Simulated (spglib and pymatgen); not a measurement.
# La(P3Ru)4 in Im-3

Space group Im-3 (No. 204); a = 8.0797 Å, b = 8.0797 Å, c = 8.0797 Å, α = 90.00°, β = 90.00°, γ = 90.00°

```json
[
 {"atom": "La", "site": "2a", "symmetry": "m-3.", "x": "0.0000", "y": "0.0000", "z": "0.0000"},
 {"atom": "P", "site": "24g", "symmetry": "m..", "x": "0.0000", "y": "0.3586", "z": "0.1437"},
 {"atom": "Ru", "site": "8c", "symmetry": ".-3.", "x": "0.2500", "y": "0.2500", "z": "0.2500"}
]
```

Task: Expand the sites to the full conventional cell.

Result: 34 atoms, in fractional coordinates:

```tsv
atom	x	y	z
La	0.0000	0.0000	0.0000
La	0.5000	0.5000	0.5000
P	0.0000	0.3586	0.1437
P	0.0000	0.3586	0.8563
P	0.0000	0.6414	0.1437
P	0.0000	0.6414	0.8563
P	0.1414	0.3563	0.5000
P	0.1414	0.6437	0.5000
P	0.1437	0.0000	0.3586
P	0.1437	0.0000	0.6414
P	0.3563	0.5000	0.1414
P	0.3563	0.5000	0.8586
P	0.3586	0.1437	0.0000
P	0.3586	0.8563	0.0000
P	0.5000	0.1414	0.3563
P	0.5000	0.1414	0.6437
P	0.5000	0.8586	0.3563
P	0.5000	0.8586	0.6437
P	0.6414	0.1437	0.0000
P	0.6414	0.8563	0.0000
P	0.6437	0.5000	0.1414
P	0.6437	0.5000	0.8586
P	0.8563	0.0000	0.3586
P	0.8563	0.0000	0.6414
P	0.8586	0.3563	0.5000
P	0.8586	0.6437	0.5000
Ru	0.2500	0.2500	0.2500
Ru	0.2500	0.2500	0.7500
Ru	0.2500	0.7500	0.2500
Ru	0.2500	0.7500	0.7500
Ru	0.7500	0.2500	0.2500
Ru	0.7500	0.2500	0.7500
Ru	0.7500	0.7500	0.2500
Ru	0.7500	0.7500	0.7500
```

Structure: Materials Project mp-15727, relaxed with DFT. Worked out with spglib and pymatgen to 0.01 Å.
